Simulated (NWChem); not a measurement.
C[O][GaH][OH] (CH5GaO2), optimised at PBE0/def2-SVP with NWChem:

highest occupied level (eV): -7.59
orbital gap (eV): 7.22
dipole (D): 1.73
highest harmonic frequency (cm⁻¹): 3925
zero-point energy (kcal/mol): 39.0

All stand in one matching conformer (torsions within 35°), which need not be the lowest.

Problem. One Ga atom is replaced by B, giving OBOC (CH5BO2), optimised at the same level. How do these values move?

Solution. 
| quantity | new value | change |
|---|---|---|
| highest occupied level (eV) | -8.40 | -0.81 |
| orbital gap (eV) | 9.77 | +2.55 |
| dipole (D) | 1.37 | -0.36 |
| highest harmonic frequency (cm⁻¹) | 3948 | +23 |
| zero-point energy (kcal/mol) | 44.6 | +5.6 |
